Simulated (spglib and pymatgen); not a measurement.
# Ho2O3: one structure

```cif
data_Ho12O18
_chemical_formula_sum 'Ho12 O18'
_space_group_name_H-M_alt 'C2/m'
_space_group_IT_number 12
_space_group_name_Hall '-C 2y'
_cell_length_a 13.85265
_cell_length_b 3.45898
_cell_length_c 8.54017
_cell_angle_alpha 90.000
_cell_angle_beta 100.168
_cell_angle_gamma 90.000
loop_
_space_group_symop_operation_xyz
  'x, y, z'
  '-x, -y, -z'
  '-x, y, -z'
  'x, -y, z'
  'x+1/2, y+1/2, z'
  '-x+1/2, -y+1/2, -z'
  '-x+1/2, y+1/2, -z'
  'x+1/2, -y+1/2, z'
loop_
_atom_site_label
_atom_site_type_symbol
_atom_site_symmetry_multiplicity
_atom_site_Wyckoff_symbol
_atom_site_fract_x
_atom_site_fract_y
_atom_site_fract_z
_atom_site_occupancy
Ho1 Ho 4 i 0.03309 0.00000 0.81295 1
Ho2 Ho 4 i 0.19104 0.50000 0.13735 1
Ho3 Ho 4 i 0.36505 0.00000 0.51241 1
O1 O 4 i 0.32525 0.50000 0.03019 1
O2 O 2 b 0.00000 0.50000 0.00000 1
O3 O 4 i 0.12755 0.00000 0.28221 1
O4 O 4 i 0.20589 0.00000 0.62366 1
O5 O 4 i 0.47078 0.00000 0.34351 1
```

### Question
With the formal charges Ho +3, O -2, give the electrostatic site potentials and the Ewald energy per formula unit.

### Answer
Ewald energy -158.84 eV per Ho2O3 (-15326 kJ/mol). Potentials: Ho (4i at 0.033, 0.000, 0.813) -30.86 V, Ho (4i at 0.191, 0.500, 0.137) -31.22 V, Ho (4i at 0.365, 0.000, 0.512) -31.30 V, O (4i at 0.325, 0.500, 0.030) 22.50 V, O (2b) 21.54 V, O (4i at 0.128, 0.000, 0.282) 21.87 V, O (4i at 0.206, 0.000, 0.624) 20.83 V, O (4i at 0.471, 0.000, 0.344) 22.20 V (zero of potential: the cell average). This is the point-charge term alone, without repulsion, polarisation or covalency.

Structure: Materials Project mp-558336, relaxed with DFT. By spglib and pymatgen, symprec 0.01 Å.
